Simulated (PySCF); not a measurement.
Gas-phase reaction: C2H4 + CH4 → C3H8

Computed with PySCF (xtb for GFN2) and rigid-rotor harmonic-oscillator thermochemistry at 1 bar. 'Table' is the NASA 1993 thermochemical table (part measured, part estimated). † marks an energy on the PBE0/def2-TZVP geometry and frequencies; other levels use their own. MP2 freezes the core. 6-31G* has spherical d functions here. All species are closed-shell singlets. B3LYP is the form with VWN-RPA correlation. MP2 isn't extrapolated to the basis-set limit.

| level | ΔH°(298 K), kJ |
|---|---|
| table | -82.6 |
| B3LYP/6-31G* | -87.7 |
| B3LYP/def2-TZVP† | -67.4 |
| BLYP/def2-TZVP† | [?] |
| GFN2-xTB | -128.0 |
| MP2/def2-TZVPP† | [?] |
| PBE0/def2-QZVP† | -95.9 |
| PBE0/def2-SVP† | [?] |
| r2SCAN/def2-TZVP† | [?] |
| ωB97X-V/def2-TZVP† | -97.4 |

Question: What belongs in the gaps?

Answer: 
- BLYP/def2-TZVP†, ΔH°(298 K), kJ: -51.7
- MP2/def2-TZVPP†, ΔH°(298 K), kJ: -93.1
- PBE0/def2-SVP†, ΔH°(298 K), kJ: -111.6
- r2SCAN/def2-TZVP†, ΔH°(298 K), kJ: -89.9
